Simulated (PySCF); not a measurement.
Gas-phase reaction: InH3 + Cl2 → InHCl2 + 2 H

Energies from PySCF, thermal terms from the rigid-rotor harmonic-oscillator model, ideal gas at 1 bar. † marks an energy on the PBE0/def2-TZVP geometry and frequencies; other levels use their own. CCSD(T) freezes the core. Open shells (unrestricted): H (multiplicity 2); the rest are closed-shell singlets. In: scalar-relativistic def2 core potential, no spin-orbit coupling. InH3, InHCl2: computed as isolated molecules; such fragments, hydroxides, amides, oligomers or adducts are transient or little studied in the gas. CCSD(T) isn't extrapolated to the basis-set limit; its ΔH°(298 K) is -0.4 kJ in def2-SVP and 32.1 kJ in def2-TZVPP. The harmonic model lacks anharmonicity and excited electronic states, which grow with temperature; levels with a mode under 35 cm⁻¹ are left out. Soft modes under 120 cm⁻¹ make the harmonic entropy rough for InHCl2.

```tsv
level	ΔE electronic, kJ	ΔH°(298 K), kJ	ΔS°(298 K), J/K	ΔG°(800 K), kJ
BLYP/def2-TZVP†	78	60	91	-20
CCSD(T)/def2-SVP†	18	0	91	-80
CCSD(T)/def2-TZVPP†	50	32	91	-48
M06-2X/def2-TZVP†	26	7	91	-73
PBE/def2-TZVP†	57	39	91	-41
PBE0/def2-TZVP	43	25	91	-55
r2SCAN/def2-TZVP†	40	22	91	-58
ωB97X-V/def2-TZVP†	51	32	91	-47
```
ΔH° is lowest at CCSD(T)/def2-SVP† and highest at BLYP/def2-TZVP†. No reference value is set beside these.
